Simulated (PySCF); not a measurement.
The numbers are results of PBE-D3(BJ)/def2-TZVP // B3LYP-D3(BJ)/def2-TZVP (PySCF 2.14.0), not measurements. All species are isolated molecules in the gas phase. Excitations are Tamm–Dancoff values on a coarser integration grid. The basis has no diffuse functions, so Rydberg states are missing or too high.

Reference species (SMILES): `CB=C` (neutral, multiplicity 1).

| Item | Value |
|---|---|
| HOMO–LUMO gap | 3.40 eV |
| S1 excitation (TDA) | 3.44 eV |

Changed species: `C1CB1`.

What does the change do to the HOMO–LUMO gap and S1 excitation (TDA)?

the HOMO–LUMO gap increases by 0.43 eV, to 3.83 eV; the S1 excitation (TDA) rises by 0.57 eV, to 4.01 eV.
